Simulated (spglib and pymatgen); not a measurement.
# TlCrNiF6 in Imma

Space group Imma (No. 74); a = 7.295 Å, b = 7.346 Å, c = 10.391 Å, α = 90.00°, β = 90.00°, γ = 90.00°

```csv
atom,site,symmetry,x,y,z
Cr,4a,2/m..,0.0000,0.0000,0.0000
Tl,4e,mm2,0.0000,0.2500,0.6180
Ni,4c,.2/m.,0.2500,0.2500,0.2500
F,4e,mm2,0.0000,0.7500,0.0678
F,4e,mm2,0.0000,0.2500,0.3271
F,16j,1,0.1931,0.0480,0.1226
```

Problem. What layers does a cut along (110) meet, and what is the surface unit cell?

Solution. Surface mesh 7.334 Å × 7.334 Å, angle 90.2°, area 53.79 Å². The stacking repeats (up to a lateral shift) every 5.177 Å. Layers (atoms within 0.1 Å grouped), per mesh:

| layer | height (Å) | atoms | formal charge | gap to next (Å) |
|---|---|---|---|---|
| 1 | 0.00 | Cr Ni | +5 | 0.75 |
| 2 | 0.75 | F | -1 | 0.54 |
| 3 | 1.29 | F4 Tl | -3 | 0.54 |
| 4 | 1.84 | F | -1 | 0.75 |
| 5 | 2.59 | Ni Cr | +5 | 0.75 |
| 6 | 3.34 | F | -1 | 0.54 |
| 7 | 3.88 | F4 Tl | -3 | 0.54 |
| 8 | 4.43 | F | -1 | 0.75 |

With formal charges Tl +1, Cr +3, Ni +2, F -1: every repeat unit of whole layers carries a dipole, Tasker type III (polar); the ideal cut needs charge compensation.

The structure is the DFT-relaxed one (GGA, GGA+U or r2SCAN) of Materials Project entry mp-1216839. Analysis: spglib and pymatgen, 0.01 Å.
